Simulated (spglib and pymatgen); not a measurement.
## Dy(CuS)3: a form to analyse

Space group R-3, hexagonal axes (No. 148); a = 6.6481 Å, b = 6.6481 Å, c = 19.0241 Å, α = 90.00°, β = 90.00°, γ = 120.00°

```tsv
atom	site	symmetry	x	y	z
Dy	6c	3.	0.0000	0.0000	0.1665
Cu	18f	1	0.3339	0.0082	0.2898
S	18f	1	0.0014	0.3356	0.0827
```

Task: Which lines does a powder of this crystal give with Cu Kα radiation (λ = 1.54184 Å)?

Result: Simulated powder pattern, Cu Kα, λ = 1.54184 Å (kinematic, ideal powder, no thermal factors, no anomalous dispersion; the 30 strongest lines at most, above 1 %, up to 2θ = 90°):

```json
[
 {"2θ (°)": "16.08", "d (Å)": "5.511", "I/Imax (%)": "29", "hkl": "(1 0 -1 1)"},
 {"2θ (°)": "18.01", "d (Å)": "4.925", "I/Imax (%)": "20", "hkl": "(0 1 -1 2)"},
 {"2θ (°)": "24.27", "d (Å)": "3.667", "I/Imax (%)": "8.8", "hkl": "(1 0 -1 4)"},
 {"2θ (°)": "28.11", "d (Å)": "3.174", "I/Imax (%)": "6.3", "hkl": "(0 1 -1 5)"},
 {"2θ (°)": "30.36", "d (Å)": "2.944", "I/Imax (%)": "100", "hkl": "(2 -1 -1 3)+(1 1 -2 3)"},
 {"2θ (°)": "31.43", "d (Å)": "2.846", "I/Imax (%)": "4.3", "hkl": "(0 2 -2 1)"},
 {"2θ (°)": "32.50", "d (Å)": "2.755", "I/Imax (%)": "4.9", "hkl": "(2 0 -2 2)"},
 {"2θ (°)": "36.48", "d (Å)": "2.463", "I/Imax (%)": "4.8", "hkl": "(0 2 -2 4)"},
 {"2θ (°)": "36.56", "d (Å)": "2.458", "I/Imax (%)": "4.0", "hkl": "(1 0 -1 7)"},
 {"2θ (°)": "39.24", "d (Å)": "2.296", "I/Imax (%)": "3.4", "hkl": "(2 0 -2 5)"},
 {"2θ (°)": "39.27", "d (Å)": "2.294", "I/Imax (%)": "70", "hkl": "(1 1 -2 6)+(2 -1 -1 6)"},
 {"2θ (°)": "41.07", "d (Å)": "2.198", "I/Imax (%)": "2.9", "hkl": "(0 1 -1 8)"},
 {"2θ (°)": "41.78", "d (Å)": "2.162", "I/Imax (%)": "4.9", "hkl": "(3 -1 -2 1)+(2 1 -3 1)"},
 {"2θ (°)": "42.62", "d (Å)": "2.121", "I/Imax (%)": "4.9", "hkl": "(3 -2 -1 2)+(1 2 -3 2)"},
 {"2θ (°)": "42.78", "d (Å)": "2.114", "I/Imax (%)": "12", "hkl": "(0009)"},
 {"2θ (°)": "45.86", "d (Å)": "1.979", "I/Imax (%)": "4.1", "hkl": "(3 -1 -2 4)+(2 1 -3 4)"},
 {"2θ (°)": "47.37", "d (Å)": "1.919", "I/Imax (%)": "55", "hkl": "(3 0 -3 0)"},
 {"2θ (°)": "48.17", "d (Å)": "1.889", "I/Imax (%)": "3.4", "hkl": "(1 2 -3 5)+(3 -2 -1 5)"},
 {"2θ (°)": "51.22", "d (Å)": "1.784", "I/Imax (%)": "18", "hkl": "(2 -1 -1 9)+(1 1 -2 9)"},
 {"2θ (°)": "57.31", "d (Å)": "1.608", "I/Imax (%)": "16", "hkl": "(2 2 -4 3)+(4 -2 -2 3)"},
 {"2θ (°)": "57.96", "d (Å)": "1.591", "I/Imax (%)": "2.4", "hkl": "(1 3 -4 1)+(4 -3 -1 1)"},
 {"2θ (°)": "63.16", "d (Å)": "1.472", "I/Imax (%)": "16", "hkl": "(4 -2 -2 6)+(2 2 -4 6)"},
 {"2θ (°)": "65.20", "d (Å)": "1.431", "I/Imax (%)": "9.2", "hkl": "(2 -1 -1 12)+(1 1 -2 12)"},
 {"2θ (°)": "65.72", "d (Å)": "1.421", "I/Imax (%)": "20", "hkl": "(0 3 -3 9)+(3 0 -3 9)"},
 {"2θ (°)": "72.32", "d (Å)": "1.307", "I/Imax (%)": "6.0", "hkl": "(2 2 -4 9)+(4 -2 -2 9)"},
 {"2θ (°)": "77.44", "d (Å)": "1.232", "I/Imax (%)": "13", "hkl": "(5 -4 -1 3)+(5 -1 -4 3)"},
 {"2θ (°)": "81.17", "d (Å)": "1.185", "I/Imax (%)": "6.3", "hkl": "(1 1 -2 15)+(2 -1 -1 15)"},
 {"2θ (°)": "82.60", "d (Å)": "1.168", "I/Imax (%)": "15", "hkl": "(1 4 -5 6)+(4 1 -5 6)"},
 {"2θ (°)": "84.45", "d (Å)": "1.147", "I/Imax (%)": "4.4", "hkl": "(2 2 -4 12)+(4 -2 -2 12)"},
 {"2θ (°)": "88.18", "d (Å)": "1.108", "I/Imax (%)": "8.7", "hkl": "(3 3 -6 0)"}
]
```

Structure: Materials Project mp-1225724, relaxed with DFT. By spglib and pymatgen, symprec 0.01 Å.
